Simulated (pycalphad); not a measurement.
All values are pycalphad results on the COST 507 light-alloy database (1999) (1 atm), not direct measurements. The data set is of 1999 and partly superseded. Kinetics are ignored, which matters at the lower temperatures.

## Cr-75.67Al (wt.%): equilibrium cooling sequence

```csv
T (°C),phases above,phases below
1035.9,liquid,AL9CR4_L + liquid
1024.9,AL9CR4_L + liquid,AL4CR + liquid
941.4,AL4CR + liquid,AL11CR2 + liquid
769.8,AL11CR2 + liquid,AL11CR2 + AL13CR2
```

Changes were sought between steps of 50 K, so a narrower field can be missed.

Database names, with the compositions (at.%) that they take in these runs: AL9CR4_L: Al 69 Cr 31; AL4CR: Al 80 Cr 20; AL11CR2: Al 85 Cr 15; AL13CR2: Al 87 Cr 13.
